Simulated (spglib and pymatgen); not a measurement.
## Sr3GeO in Pnma

Space group Pnma (No. 62); a = 7.1658 Å, b = 10.1255 Å, c = 7.1391 Å, α = β = γ = 90.00°

| atom | site | symmetry | x | y | z |
|---|---|---|---|---|---|
| Sr | 8d | 1 | 0.2194 | 0.0307 | 0.7814 |
| Sr | 4c | .m. | 0.0100 | 0.2500 | 0.4409 |
| Ge | 4c | .m. | 0.0247 | 0.7500 | 0.0054 |
| O | 4b | -1 | 0.0000 | 0.0000 | 0.5000 |

The cell is strained by +3 % along [001]; perpendicular directions and fractional coordinates are kept.

**Question.** What space group results, and how do the sites split?

**Answer.** Orthorhombic, point group mmm (order 8, from 8), Pearson symbol oP20. (No energy is implied.) Sites in one of the equivalent settings:

Space group Pnma (No. 62); a = 7.1658 Å, b = 10.1255 Å, c = 7.3533 Å, α = β = γ = 90.00°

| atom | site | symmetry | x | y | z |
|---|---|---|---|---|---|
| Sr | 8d | 1 | 0.2194 | 0.0307 | 0.7814 |
| Sr | 4c | .m. | 0.0100 | 0.2500 | 0.4409 |
| Ge | 4c | .m. | 0.0247 | 0.7500 | 0.0054 |
| O | 4b | -1 | 0.0000 | 0.0000 | 0.5000 |

Structure: Materials Project mp-30950, relaxed with DFT. Worked out with spglib and pymatgen to 0.01 Å.
